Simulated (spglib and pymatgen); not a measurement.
# LaCr2Si2C structure problem

```yaml
crystal:
  lattice:
    - [4.02073, 0.00000, 0.00000]
    - [0.00000, 4.02073, 0.00000]
    - [0.00000, 0.00000, 5.55902]
  atoms:
    - { symbol: La, position: [0.00000, 0.00000, 0.00000] }
    - { symbol: Cr, position: [0.00000, 0.50000, 0.50000] }
    - { symbol: Cr, position: [0.50000, 0.00000, 0.50000] }
    - { symbol: Si, position: [0.50000, 0.50000, 0.77530] }
    - { symbol: Si, position: [0.50000, 0.50000, 0.22470] }
    - { symbol: C, position: [0.00000, 0.00000, 0.50000] }
```

**Question.** Give it as an XYZ file.

**Answer.** 
```xyz
6
Lattice="4.0207 0.0000 0.0000 0.0000 4.0207 0.0000 0.0000 0.0000 5.5590" Properties=species:S:1:pos:R:3 pbc="T T T"
La     0.0000     0.0000     0.0000
Cr     0.0000     2.0104     2.7795
Cr     2.0104     0.0000     2.7795
Si     2.0104     2.0104     4.3099
Si     2.0104     2.0104     1.2491
C      0.0000     0.0000     2.7795
```

Coordinates from mp-604153 of the Materials Project (computed, not measured). (spglib and pymatgen; tolerance 0.01 Å.)
